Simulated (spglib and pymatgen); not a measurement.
Sc9Ni5Ge8: a form to analyse

An unreduced description of a crystal follows.

```xyz
22
Lattice="19.8208 -6.2109 4.9406 -10.3905 -0.5404 -5.1273 -8.3474 1.2521 -7.9560" Properties=species:S:1:pos:R:3 pbc="T T T"
Ge    -4.6740    -1.2288    -3.1585
Ge    -0.5560    -2.7857    -6.6109
Ge     5.0981    -3.9802    -3.2839
Ge     9.4748    -4.9767    -3.4742
Ge    12.1680    -5.0343     1.1547
Ge    -5.0278    -2.5110    -6.9467
Ge    -7.9174    -0.8330    -5.2504
Ge    -8.2712    -2.1152    -9.0386
Ni     3.0054    -3.7124    -4.6257
Ni    14.2608    -5.3021     2.4966
Ni     4.3982    -1.8335     0.2909
Ni    -6.9528    -0.9701    -7.3607
Ni     8.6331    -4.5072    -1.0646
Sc     6.8234    -6.0514    -3.3502
Sc    -5.3253     0.4206    -5.3039
Sc     0.0523    -3.5034    -3.9063
Sc     5.6986    -4.5423    -0.4862
Sc     1.1770    -5.0125    -6.7703
Sc     2.7707    -3.2241    -1.7658
Sc   -10.6463    -1.0460   -10.0765
Sc    -2.9806    -2.1381    -5.2317
Sc     0.4260    -0.6655    -1.8381
```

Problem. What is the symmetry of this crystal? Give space group, standard cell and sites.

Solution. Orthorhombic, point group mmm, Pearson symbol oI44; the primitive cell holds 22 atoms. Sites, in one of the equivalent choices of origin:

Space group Immm (No. 71); a = 3.9228 Å, b = 9.0735 Å, c = 20.9871 Å, α = 90.00°, β = 90.00°, γ = 90.00°

| atom | site | symmetry | x | y | z |
|---|---|---|---|---|---|
| Sc | 8l | m.. | 0.0000 | 0.1946 | 0.4147 |
| Sc | 4i | mm2 | 0.0000 | 0.0000 | 0.2723 |
| Sc | 4i | mm2 | 0.0000 | 0.0000 | 0.1076 |
| Sc | 2d | mmm | 0.0000 | 0.5000 | 0.0000 |
| Ni | 8l | m.. | 0.0000 | 0.2749 | 0.1956 |
| Ni | 2b | mmm | 0.5000 | 0.0000 | 0.0000 |
| Ge | 8l | m.. | 0.0000 | 0.3622 | 0.3086 |
| Ge | 4g | m2m | 0.0000 | 0.1873 | 0.0000 |
| Ge | 4j | mm2 | 0.0000 | 0.5000 | 0.1336 |

Coordinates from mp-637866 of the Materials Project (computed, not measured). Analysis: spglib and pymatgen, 0.01 Å.
